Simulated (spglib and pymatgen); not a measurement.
Space group Cm (No. 8); a = 14.848 Å, b = 3.209 Å, c = 10.565 Å, α = γ = 90.00°, β = 134.60°

| atom | site | symmetry | x | y | z |
|---|---|---|---|---|---|
| K | 2a | m | 0.0009 | 0.5000 | 0.9981 |
| Fe | 2a | m | 0.1506 | 0.5000 | 0.8146 |
| Sn | 2a | m | 0.3424 | 0.0000 | 0.1697 |
| Sn | 2a | m | 0.3403 | 0.5000 | 0.4921 |
| Sn | 2a | m | 0.1639 | 0.0000 | 0.5204 |
| O | 2a | m | 0.3482 | 0.5000 | 0.0465 |
| O | 2a | m | 0.1509 | 0.0000 | 0.9462 |
| O | 2a | m | 0.2992 | 0.5000 | 0.6489 |
| O | 2a | m | 0.2035 | 0.0000 | 0.3604 |
| O | 2a | m | 0.4612 | 0.0000 | 0.6271 |
| O | 2a | m | 0.0398 | 0.5000 | 0.3731 |
| O | 2a | m | 0.3347 | 0.5000 | 0.2920 |
| O | 2a | m | 0.1646 | 0.0000 | 0.7108 |

Q: Decompose the zone-centre vibrations into irreducible representations and say which are IR or Raman active.

A: Point group m, 13 atoms in the primitive cell, 39 modes. Γ = 26A' + 13A''. Acoustic: 2A' + A''. IR active: 24A' + 12A''. Raman active: 24A' + 12A''. Silent: none. (Labels as in phonopy's character tables, standard setting.)

Q: State what symmetry allows for the dielectric, piezoelectric and elastic tensors.

A: 
```
Item                                                                                                         Value
------------------------  ----------------------------------------------------------------------------------------
Point group                                                                                                      m
Centre of inversion                                                                                             no
Chiral (Sohncke) group                                                                                          no
Spontaneous polarisation                                                                  allowed, components x, z
Dielectric tensor                                                       4 independent; non-zero ε11, ε22, ε33, ε13
Piezoelectric tensor                     10 independent; non-zero d11, d12, d13, d15, d24, d26, d31, d32, d33, d35
Elastic tensor            13 independent; non-zero C11, C12, C13, C15, C22, C23, C25, C33, C35, C44, C46, C55, C66
```

(Cartesian frame: b along y, a along x; Voigt indices.)

The structure is the DFT-relaxed one (GGA, GGA+U or r2SCAN) of Materials Project entry mp-1223574. (spglib and pymatgen; tolerance 0.01 Å.)
